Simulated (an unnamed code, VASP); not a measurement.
**SbSe: VASP beside the unnamed code**

Aim: how closely do two programs agree when they are given the same cell, functional and k mesh? Of the first pair: The structure shown is the start of the unnamed-code relaxation below; VASP solves that cell, so the two are compared at the walk's first step.

Calculated with the unnamed code; plane waves, with VASP 6.6.1 beside it; RPBE.

## (1) The structure

The cell holds 4 atoms: 2 Sb and 2 Se. Its edges and angles: a = 4.127 Å, b = 4.127 Å, c = 30.380 Å, α = 90.0°, β = 90.0°, γ = 87.2°. Vacuum lies along c. The height across the vacuum is the one that the program set for its solve, not the one typed.

## (2) the unnamed code: relaxation, RPBE

The unnamed code runs on its default PAW (the set named soft_2) files.

The two programs are compared at the cell with which this relaxation starts, whose forces are those of its first step.

Contents of input.yaml:

```yaml
crystal:
  lattice:
    - [4.12675557, 0.0, 0.0]
    - [0.20462902, 4.12167908, 0.0]
    - [0.0, 0.0, 19.3923721]
  atoms:
    - { symbol: Sb, position: [0.0, 0.0, 0.58482308] }
    - { symbol: Sb, position: [0.44455791, 0.44455791, 0.41517692] }
    - { symbol: Se, position: [0.96915538, 0.96915538, 0.44442428] }
    - { symbol: Se, position: [0.47540253, 0.47540253, 0.55557572] }
  periodic: [true, true, false]
kpoints:
  mp_grid: { grid: [6, 6, 1] }
scf:
  occupations: { method: fermi_dirac, width: 0.05 }
hamiltonian:
  xc: rpbe
output:
  forces: true
  stress: true
relax:
  f_tol: 0.02
  max_steps: 50
  cell: {}
```

Run with:

```console
$ dft run input.yaml --threads 1 --pin off --max-ram 4096MiB --backend cpu --events-out ev --progress --plain --runs-dir out
```

Numbers of over 12 decimals in the logs are rounded to 6 here.

What it wrote:

```text
Warning: crystal.periodic: the lattice vector that does not repeat stood 0.000° off the slab's normal, 19.392 Å along it as the deck builds it. The run solves the slab on a vector along the normal, 30.380 Å long, with every atom where it was (on the deck's vector they left 16.10 Å outside them, and the widest stretch free of ions among them is 2.16 Å). A fractional position that the run reports is one of the run's ce [...]
crystal.periodic: the lattice vector that does not repeat stood 0.000° off the slab's normal, 19.392 Å along it as the deck builds it. The run solves the slab on a vector along the normal, 30.380 Å long, with every atom where it was (on the deck's vector they left 16.10 Å outside them, and the widest stretch free of ions among them is 2.16 Å). A fractional position that the run reports is one of the run's cell, which [...]
Engine: dft, aarch64-unknown-linux-gnu
Pseudopotentials: kind: paw
Pseudopotential: Sb, paw, valence charge 15, recommended cutoff 420 eV (normal), Sb.paw
Pseudopotential: Se, paw, valence charge 16, recommended cutoff 420 eV (normal), Se.paw
Functional definition: RPBE
  parameter kappa = 0.804
  parameter beta = 0.066725
  exchange = rpbe_x(kappa = kappa, mu = beta*pi^2/3)
  correlation = pbe_c(beta = beta)
Crystal: 4 atoms, lattice volume = 516.733 Å³
Basis set: ecut = 420 eV, 10029 PW (Γ), exchange–correlation on 60×60×432 points (8 copies of the dense FFT grid, shifted against one another)
Bands: 38, of which v1, the nominal top of the filled ones, is band 31 counted from 1 (30 counted from 0)
Symmetry: 4 space group operations
Space group: C2/m (ITA 12), of the structure as read, at distance tolerance 8.0e-5 Å
k-points: 13 of 36
Non-local potential: Sb, projectors of the file, l = 0: 2, l = 1: 2, l = 2: 2, l = 3: 2
Non-local potential: Se, projectors of the file, l = 0: 2, l = 1: 2, l = 2: 3, l = 3: 1
PAW form: soft (Blöchl's): semilocal exchange-correlation on the pseudo side does not see the compensation charge
PAW frozen core: Sb, regenerated for the run's functional, and the local potential with it (the file was generated under x = pbe(κ = 0.804, μ = 0.219515), c = pbe(β = 0.066725))
PAW frozen core: Se, regenerated for the run's functional, and the local potential with it (the file was generated under x = pbe(κ = 0.804, μ = 0.219515), c = pbe(β = 0.066725))
PAW one-centre angular grid: Sb, 590 points (default); XC on 64 Gauss nodes
PAW one-centre angular grid: Se, 590 points (default); XC on 64 Gauss nodes
Initial density: superposition of atomic densities (neutral atoms: chi_scale 0, normalization atom), corrected by the library's trained network
[...]
SCF iter   2: F=—  HF=-23937.264287 eV  |F-HF|=—  |Δ(HF+E_count)|=   2.02e-2  Δρ=1.56e-4  dr2=1.36e-5  ethr=8.20e-8  ⟨swp⟩=3.2  Hψ=846  notcnv=0
SCF iter   3: F=—  HF=-23937.269920 eV  |F-HF|=—  |Δ(HF+E_count)|=   5.63e-3  Δρ=9.10e-5  dr2=5.17e-6  ethr=2.19e-8  ⟨swp⟩=3.5  Hψ=852  notcnv=0
SCF iter   4: F=—  HF=-23937.272939 eV  |F-HF|=—  |Δ(HF+E_count)|=   3.02e-3  Δρ=1.89e-5  dr2=1.11e-6  ethr=8.34e-9  ⟨swp⟩=3.3  Hψ=873  notcnv=0
SCF iter   5: F=—  HF=-23937.273080 eV  |F-HF|=—  |Δ(HF+E_count)|=   1.41e-4  Δρ=4.81e-6  dr2=2.45e-7  ethr=1.79e-9  ⟨swp⟩=3.0  Hψ=764  notcnv=0
SCF iter   6: F=—  HF=-23937.273092 eV  |F-HF|=—  |Δ(HF+E_count)|=   1.27e-5  Δρ=9.92e-7  dr2=1.81e-8  ethr=3.95e-10  ⟨swp⟩=2.4  Hψ=631  notcnv=0
SCF iter   7: F=—  HF=-23937.273094 eV  |F-HF|=—  |Δ(HF+E_count)|=   1.35e-6  Δρ=2.76e-7  dr2=8.09e-10  ethr=2.92e-11  ⟨swp⟩=2.8  Hψ=689  notcnv=0
SCF iter   8: F=—  HF=-23937.273094 eV  |F-HF|=—  |Δ(HF+E_count)|=   1.14e-7  Δρ=8.17e-8  dr2=1.09e-10  ethr=1.30e-12  ⟨swp⟩=2.9  Hψ=810  notcnv=0
SCF iter   9: F=-23937.273094 eV  HF=-23937.273094 eV  |F-HF|=1.37e-9  |Δ(HF+E_count)|=   1.27e-8  Δρ=2.47e-8  dr2=1.47e-11  ethr=1.00e-12  ⟨swp⟩=8.9  Hψ=2489  notcnv=0
SCF 36 converged in 9 iterations: F = -23937.273094 eV  dr2 = 1.47e-11
relax step  36: F+E_penalty+E_count = -23937.27309372 eV  Δ(F+E_penalty+E_count) = -2.618e-3 eV  max|allowed force component| = 4.657e-3 eV/Å  Δτ_max = 0.0000 Å  P = +0.057 N/m  Ω = 790.164 Å³  fix = [c, alpha, beta]  reactions: c +0.000 N/m; alpha -0.000, beta -0.000 N/m/rad  stress off target by 6.67e-2 N/m on what of the cell is left free  SCF on the basis re-selected at this cell (its energy is not comparable with the rows above)  (9 SCF iters)
[...]
relax step  37: F+E_penalty+E_count = -23937.27338948 eV  Δ(F+E_penalty+E_count) = -2.958e-4 eV  max|allowed force component| = 2.706e-3 eV/Å  Δτ_max = 0.0082 Å  P = -0.001 N/m  Ω = 795.139 Å³  energy of the carried Pulay correction = -9.411e-5 eV  fix = [c, alpha, beta]  reactions: c -0.000 N/m; alpha -0.000, beta -0.000 N/m/rad  (6 SCF iters, dr2 threshold 6.29e-9 eV, accepted)
[...]
relax step  38: F+E_penalty+E_count = -23937.27348263 eV  Δ(F+E_penalty+E_count) = -9.315e-5 eV  max|allowed force component| = 2.727e-3 eV/Å  Δτ_max = 0.0000 Å  P = -0.001 N/m  Ω = 795.139 Å³  fix = [c, alpha, beta]  reactions: c -0.000 N/m; alpha -0.000, beta -0.000 N/m/rad  stress off target by 7.39e-3 N/m on what of the cell is left free  SCF on the basis re-selected at this cell (its energy is not comparable with the rows above)  (8 SCF iters)
basis re-selected at this cell: Δ(F+E_penalty+E_count) = -9.315e-5 eV, ΔP = -0.001 N/m vs the last step (what re-selecting the basis moved, of the pressure what is left beyond the Pulay correction that the steps carried, after the strain that the cell walked since its last selection, with what the two solves' SCF thresholds leave and, on support functions, any second-order correction that the steps lacked; it is no measure of the basis error at this ecutwfc). The dense FFT grid was sized anew with the basis: this SCF ran on 40×40×216 points, the steps before it on 36×36×216, so part of this shift can come from that change (see relax.cell in the input reference). [rest of the remark cut]
SCF converged after 8 iterations
Free energy (F): -23937.273483 eV
Harris-Foulkes:  -23937.273483 eV  (|F-HF|=1.10e-9)
Internal energy: -23937.273457 eV  (E = F + TS)
E sigma→0 (E₀):  -23937.273470 eV
Entropy (-TS):   -0.000025 eV (-0.006 meV/atom)
Fermi energy:    -4.350863 eV
--- Per-component energies (eV) ---
  E_band       = -1937.815764
  E_kinetic    = 644.797140
  E_local      = -92447.657083  (includes V_loc(G=0)·N_el)
  E_nonlocal   = -471.694786
  E_hartree    = 45632.876209
  E_xc         = -483.494919
  E_vxc        = -384.290736  (∫ρ·V_xc dr)
  E_paw        = -13000.777121  (= ΣΔE_a)
  E_vpaw       = -544.721162  (= ΣTr[D̂ρ^β])
  E_aug_tail   = -0.001170  (compensation charges beyond the density's cutoff)
  E_ewald      = 36189.247114
  E_core_change = -0.568840  (= ΣΔE_core)
  E_smearing   = -0.000025  (= −TS)
  E_closure    = 0.000000  (closes the sum)
  Σ components = -23937.273483   (vs F -23937.273483, Δ=0.00e0)
--- Forces (eV/Å), atoms counted from 1 ---
  atom   1  Sb     0.00196240     0.00186739    -0.00269932
  atom   2  Sb    -0.00196240    -0.00186739     0.00269932
  atom   3  Se    -0.00108656    -0.00103395     0.00272702
  atom   4  Se     0.00108656     0.00103395    -0.00272702
  max |Σ_I F_I| component: 0.00e0 eV/Å
--- 2D stress c σ (N/m, compression-positive) ---
       -0.001041       0.006044       0.000000
        0.006044      -0.001641      -0.000000
        0.000000      -0.000000      -0.000000
  P = ½ c Tr σ = -0.0013 N/m
--- Relaxed structure (34 steps of the walk, 32 accepted, 4 SCFs on fresh bases) ---
  F+E_penalty+E_count = -23937.27348263 eV   max|allowed force component| = 2.727e-3 eV/Å   (the final SCF, on the basis selected at the relaxed cell)
  cell:  # Å, volume = 795.1390 Å³
    - [5.286018, 1.081159, 0]
    - [1.341941, 5.225905, 0]
    - [0, 0, 30.379683]
  atoms:
    - { symbol: Sb, position: [-0.143257, -0.143257, 0.346297] }
    - { symbol: Sb, position: [0.587815, 0.587815, 0.292037] }
    - { symbol: Se, position: [1.032237, 1.032237, 0.278897] }
    - { symbol: Se, position: [0.412321, 0.412321, 0.359436] }
```

Elapsed: 10 min, on 1 thread of Arm Neoverse V2, shared host; peak memory 0.93 GiB.

Reading the cycles: dr2 is the Hartree energy of the density residual (eV), the measure of convergence; HF is the Harris–Foulkes estimate of the energy, which meets the free energy F at convergence.

## (3) VASP: single point, RPBE, start cell, pair 1

The same cell, functional, mesh and smearing now go to VASP, with its own data sets.

Lines of VASP's logs that name or quote its potential files are left out.

Contents of INCAR:

```
SYSTEM = SbSe
PREC = Accurate
ENCUT = 400
EDIFF = 1E-06
NELM = 120
ISMEAR = -1
SIGMA = 0.05
LREAL = .FALSE.
ALGO = Normal
GGA = RP
NBANDS = 17
LORBIT = 11
LWAVE = .FALSE.
LCHARG = .FALSE.
ISIF = 2
LDIPOL = .TRUE.
IDIPOL = 3
DIPOL = 0.5 0.5 0.319
LVHAR = .TRUE.
LASPH = .TRUE.
GGA_COMPAT = .FALSE.
EFERMI = MIDGAP
NELMDL = -8
KPAR = 2
```

Contents of POSCAR:

```
SbSe
1.0
    4.1267560000      0.0000000000      0.0000000000
    0.2046290000      4.1216790000      0.0000000000
    0.0000000000      0.0000000000     30.3796830000
Sb Se
2 2
Direct
    0.0000000000      0.0000000000      0.3733122232
    0.4445577978      0.4445579095      0.2650213631
    0.9691553662      0.9691552884      0.2836909457
    0.4754024316      0.4754026211      0.3546426406
```

Contents of KPOINTS:

```
Automatic mesh
0
Gamma
6 6 1
0 0 0
```

PAW data sets: Sb and Se (PBE family, release 64).

Run with:

```console
$ mpirun -np 2 vasp_std
```

What it wrote:

```text
[banner, memory and clock lines left out]
running    2 mpi-ranks, on    1 nodes
 distrk:  each k-point on    1 cores,    2 groups
 distr:  one band on    1 cores,    1 groups

 POSCAR found type information on POSCAR SbSe
 POSCAR found :  2 types and       4 ions
|                                                                             |
|               ----> ADVICE to this user running VASP <----                  |
|                                                                             |
|     You enforced a specific xc type in the INCAR file but a different       |
|     [... a line on the potential file left out ...]
|     I HOPE YOU KNOW WHAT YOU ARE DOING!                                     |
|                                                                             |

 LDA part: xc-table for (Slater+PW92), standard interpolation
 POSCAR, INCAR and KPOINTS ok, starting setup
 FFT: planning ... GRIDC
 FFT: planning ... GRID_SOFT
 FFT: planning ... GRID
 WAVECAR not read
 entering main loop
       N       E                     dE             d eps       ncg     rms          rms(c)
DAV:   1     0.150991461780E+03    0.15099E+03   -0.53417E+03   442   0.693E+02
DAV:   2     0.838214838715E+01   -0.14261E+03   -0.13731E+03   694   0.138E+02
DAV:   3    -0.130442855800E+02   -0.21426E+02   -0.21054E+02   605   0.649E+01
DAV:   4    -0.137418323609E+02   -0.69755E+00   -0.69485E+00   585   0.142E+01
DAV:   5    -0.137528613985E+02   -0.11029E-01   -0.11024E-01   564   0.186E+00
DAV:   6    -0.137532286942E+02   -0.36730E-03   -0.36718E-03   619   0.346E-01
DAV:   7    -0.137532369274E+02   -0.82332E-05   -0.82322E-05   620   0.399E-02
DAV:   8    -0.137532371260E+02   -0.19854E-06   -0.19857E-06   515   0.496E-03    0.629E+00
DAV:   9    -0.135391385191E+02    0.21410E+00   -0.50685E-01   524   0.332E+00    0.390E+00
DAV:  10    -0.135426286640E+02   -0.34901E-02   -0.14477E-01   584   0.184E+00    0.590E-01
DAV:  11    -0.135375206866E+02    0.51080E-02   -0.15418E-02   560   0.643E-01    0.320E-01
DAV:  12    -0.135362591763E+02    0.12615E-02   -0.38285E-03   535   0.305E-01    0.504E-02
DAV:  13    -0.135357748790E+02    0.48430E-03   -0.24628E-04   583   0.676E-02    0.332E-02
DAV:  14    -0.135351980596E+02    0.57682E-03   -0.34712E-04   581   0.578E-02    0.133E-02
DAV:  15    -0.135350974774E+02    0.10058E-03   -0.70619E-05   590   0.268E-02    0.816E-03
DAV:  16    -0.135352181365E+02   -0.12066E-03   -0.36300E-05   505   0.205E-02    0.507E-03
DAV:  17    -0.135353257133E+02   -0.10758E-03   -0.24585E-05   548   0.121E-02    0.245E-03
DAV:  18    -0.135353913849E+02   -0.65672E-04   -0.13837E-05   542   0.809E-03    0.127E-03
DAV:  19    -0.135354102779E+02   -0.18893E-04   -0.93707E-07   463   0.266E-03    0.753E-04
DAV:  20    -0.135354254321E+02   -0.15154E-04   -0.10987E-06   432   0.205E-03    0.637E-04
DAV:  21    -0.135354334004E+02   -0.79683E-05   -0.37978E-07   395   0.125E-03    0.298E-04
DAV:  22    -0.135354365860E+02   -0.31857E-05   -0.13149E-07   390   0.623E-04    0.219E-04
DAV:  23    -0.135354383196E+02   -0.17335E-05   -0.43021E-08   355   0.389E-04    0.182E-04
DAV:  24    -0.135354390010E+02   -0.68138E-06   -0.11563E-08   344   0.228E-04
   1 F= -.13535439E+02 E0= -.13521869E+02  d E =-.271401E-01
```

(Part 1 of 2 ends here.)

[Lines on the potential files, build, host, timing and source positions are cut from VASP's logs without a mark.]

[Logs are printed without paths, hosts, clocks, repeated set-up lines and the standing remarks that a program may print on its own settings, such as how far it seeks lower states.]

[Hosts, paths, dates, database ids (printed as entryN), source tags and the programs' standing remarks are cut or masked in the printed files.]

[VASP runs that did not converge can be left out without a line of their own.]
